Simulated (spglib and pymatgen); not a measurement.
# DyTl$_{3}$ in Pm-3m

```cif
data_DyTl3
_chemical_formula_sum 'Dy1 Tl3'
_space_group_name_H-M_alt 'Pm-3m'
_space_group_IT_number 221
_space_group_name_Hall '-P 4 2 3'
_cell_length_a 4.71696
_cell_length_b 4.71696
_cell_length_c 4.71696
_cell_angle_alpha 90.000
_cell_angle_beta 90.000
_cell_angle_gamma 90.000
loop_
_atom_site_label
_atom_site_type_symbol
_atom_site_symmetry_multiplicity
_atom_site_Wyckoff_symbol
_atom_site_fract_x
_atom_site_fract_y
_atom_site_fract_z
_atom_site_occupancy
Dy1 Dy 1 a 0.00000 0.00000 0.00000 1
Tl1 Tl 3 c 0.00000 0.50000 0.50000 1
```

Problem. What layers does a cut along (211) meet, and what is the surface unit cell?

Solution. Surface mesh 6.671 Å × 8.170 Å, angle 90.0°, area 54.50 Å². The stacking repeats (up to a lateral shift) every 1.926 Å. Layers (atoms within 0.1 Å grouped), per mesh:

```csv
layer,height (Å),atoms,gap to next (Å)
1,0.00,Tl2,0.96
2,0.96,Dy Tl,0.96
```

Coordinates from mp-2415 of the Materials Project (computed, not measured). By spglib and pymatgen, symprec 0.01 Å.
